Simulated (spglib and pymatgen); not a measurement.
Space group C2/c (No. 15); a = 9.586 Å, b = 8.706 Å, c = 5.282 Å, α = γ = 90.00°, β = 107.83°

```json
[
 {"atom": "Na", "site": "4e", "symmetry": "2", "x": "0.0000", "y": "0.7021", "z": "0.2500"},
 {"atom": "Cr", "site": "4e", "symmetry": "2", "x": "0.0000", "y": "0.0920", "z": "0.2500"},
 {"atom": "Si", "site": "8f", "symmetry": "1", "x": "0.2067", "y": "0.4084", "z": "0.2633"},
 {"atom": "O", "site": "8f", "symmetry": "1", "x": "0.3537", "y": "0.0086", "z": "0.5130"},
 {"atom": "O", "site": "8f", "symmetry": "1", "x": "0.1392", "y": "0.2405", "z": "0.1943"},
 {"atom": "O", "site": "8f", "symmetry": "1", "x": "0.1141", "y": "0.0800", "z": "0.6379"}
]
```

Task: Generate every atomic position in the conventional cell.

Result: 40 atoms, in fractional coordinates:

```json
[
 {"atom": "Na", "x": "0.0000", "y": "0.2979", "z": "0.7500"},
 {"atom": "Na", "x": "0.0000", "y": "0.7021", "z": "0.2500"},
 {"atom": "Na", "x": "0.5000", "y": "0.2021", "z": "0.2500"},
 {"atom": "Na", "x": "0.5000", "y": "0.7979", "z": "0.7500"},
 {"atom": "Cr", "x": "0.0000", "y": "0.0920", "z": "0.2500"},
 {"atom": "Cr", "x": "0.0000", "y": "0.9080", "z": "0.7500"},
 {"atom": "Cr", "x": "0.5000", "y": "0.4080", "z": "0.7500"},
 {"atom": "Cr", "x": "0.5000", "y": "0.5920", "z": "0.2500"},
 {"atom": "Si", "x": "0.2067", "y": "0.4084", "z": "0.2633"},
 {"atom": "Si", "x": "0.2067", "y": "0.5916", "z": "0.7633"},
 {"atom": "Si", "x": "0.2933", "y": "0.0916", "z": "0.7367"},
 {"atom": "Si", "x": "0.2933", "y": "0.9084", "z": "0.2367"},
 {"atom": "Si", "x": "0.7067", "y": "0.0916", "z": "0.7633"},
 {"atom": "Si", "x": "0.7067", "y": "0.9084", "z": "0.2633"},
 {"atom": "Si", "x": "0.7933", "y": "0.4084", "z": "0.2367"},
 {"atom": "Si", "x": "0.7933", "y": "0.5916", "z": "0.7367"},
 {"atom": "O", "x": "0.1463", "y": "0.4914", "z": "0.4870"},
 {"atom": "O", "x": "0.1463", "y": "0.5086", "z": "0.9870"},
 {"atom": "O", "x": "0.3537", "y": "0.0086", "z": "0.5130"},
 {"atom": "O", "x": "0.3537", "y": "0.9914", "z": "0.0130"},
 {"atom": "O", "x": "0.6463", "y": "0.0086", "z": "0.9870"},
 {"atom": "O", "x": "0.6463", "y": "0.9914", "z": "0.4870"},
 {"atom": "O", "x": "0.8537", "y": "0.4914", "z": "0.0130"},
 {"atom": "O", "x": "0.8537", "y": "0.5086", "z": "0.5130"},
 {"atom": "O", "x": "0.1392", "y": "0.2405", "z": "0.1943"},
 {"atom": "O", "x": "0.1392", "y": "0.7595", "z": "0.6943"},
 {"atom": "O", "x": "0.3608", "y": "0.2595", "z": "0.8057"},
 {"atom": "O", "x": "0.3608", "y": "0.7405", "z": "0.3057"},
 {"atom": "O", "x": "0.6392", "y": "0.2595", "z": "0.6943"},
 {"atom": "O", "x": "0.6392", "y": "0.7405", "z": "0.1943"},
 {"atom": "O", "x": "0.8608", "y": "0.2405", "z": "0.3057"},
 {"atom": "O", "x": "0.8608", "y": "0.7595", "z": "0.8057"},
 {"atom": "O", "x": "0.1141", "y": "0.0800", "z": "0.6379"},
 {"atom": "O", "x": "0.1141", "y": "0.9200", "z": "0.1379"},
 {"atom": "O", "x": "0.3859", "y": "0.4200", "z": "0.3621"},
 {"atom": "O", "x": "0.3859", "y": "0.5800", "z": "0.8621"},
 {"atom": "O", "x": "0.6141", "y": "0.4200", "z": "0.1379"},
 {"atom": "O", "x": "0.6141", "y": "0.5800", "z": "0.6379"},
 {"atom": "O", "x": "0.8859", "y": "0.0800", "z": "0.8621"},
 {"atom": "O", "x": "0.8859", "y": "0.9200", "z": "0.3621"}
]
```

Structure: Materials Project mp-19367, relaxed with DFT. Worked out with spglib and pymatgen to 0.01 Å.
